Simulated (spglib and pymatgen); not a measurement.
Simulated powder pattern, Cu Kα, λ = 1.54184 Å (kinematic, ideal powder, no thermal factors, no anomalous dispersion; the 14 strongest lines at most, above 1 %, up to 2θ = 90°):

| 2θ (°) | I/Imax (%) |
|---|---|
| 18.62 | 23 |
| 24.67 | 63 |
| 32.28 | 23 |
| 32.68 | 25 |
| 36.49 | 100 |
| 37.53 | 53 |
| 37.76 | 11 |
| 37.87 | 55 |
| 46.60 | 52 |
| 53.52 | 28 |
| 60.34 | 20 |
| 60.83 | 23 |
| 61.46 | 11 |
| 80.79 | 11 |

Task: Pick the candidate that matches the pattern.
A) Lu2Co3Si5, C2/c (No. 15), a = 10.5471 Å, b = 11.2565 Å, c = 5.3980 Å, α = γ = 90.00°, β = 118.38°
B) Lu2Co3Si5, Ibam (No. 72), a = 9.5293 Å, b = 11.0920 Å, c = 5.4809 Å, α = β = γ = 90.00°
C) Dy2Co3Si5, Ibam (No. 72), a = 9.5690 Å, b = 11.1290 Å, c = 5.5420 Å, α = β = γ = 90.00°
D) Sc2Co3Si5, Ibam (No. 72), a = 9.4104 Å, b = 10.8979 Å, c = 5.3926 Å, α = β = γ = 90.00°

Result: B, Lu2Co3Si5, Ibam (No. 72), a = 9.5293 Å, b = 11.0920 Å, c = 5.4809 Å, α = β = γ = 90.00°

Other candidates: Dy2Co3Si5, DFT-relaxed, Materials Project mp-1188881; Lu2Co3Si5, DFT-relaxed, Materials Project mp-15826; Sc2Co3Si5, DFT-relaxed, Materials Project mp-1189893.

Structure: Materials Project mp-1106010, relaxed with DFT. (spglib and pymatgen; tolerance 0.01 Å.)
